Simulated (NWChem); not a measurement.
System: C3H8BN; SMILES C=CB(N)C

```xyz
13

B     -0.0330    -0.4767     0.0624
C      0.8835    -1.7580    -0.1256
H      1.5778    -1.6257    -0.9831
H      0.3261    -2.7049    -0.2785
H      1.5349    -1.8892     0.7663
C      0.6160     0.9491     0.2503
C      0.0776     2.1082    -0.1862
H      1.6158     1.0111     0.7230
H      0.5795     3.0845    -0.0699
H     -0.8973     2.1319    -0.7074
N     -1.4359    -0.5922     0.0654
H     -1.9255    -1.4741    -0.0870
H     -2.0578     0.1993     0.2355
```
Atoms are numbered in this order, from 1.

Results from NWChem. Pople sets run with spherical d functions. Medium grid unless said otherwise, to which SCAN and Minnesota functionals are sensitive. Geometry: optimised at PBE-D3(BJ)/def2-SVP. No frequency run checked for a minimum. Total energies of different functionals are on different scales.

```tsv
level	energy (Ha)	highest occupied level (eV)	orbital gap (eV)	dipole (D)
B3LYP/6-31G*	-198.7689	-6.73	6.55	1.40
PBE/6-31G*	-198.4771	-5.79	4.80	1.46
BLYP/6-31G*	-198.6509	-5.57	4.79	1.45
TPSSh/6-31G*	-198.7783	-6.33	5.85	1.46
OLYP/6-31G*	-198.6717	-5.63	4.85	1.45
KT2/6-31G*	-202.2107	-5.82	4.83	1.41
M06-L/6-31G*	-198.7305	-6.06	5.24	1.45
```
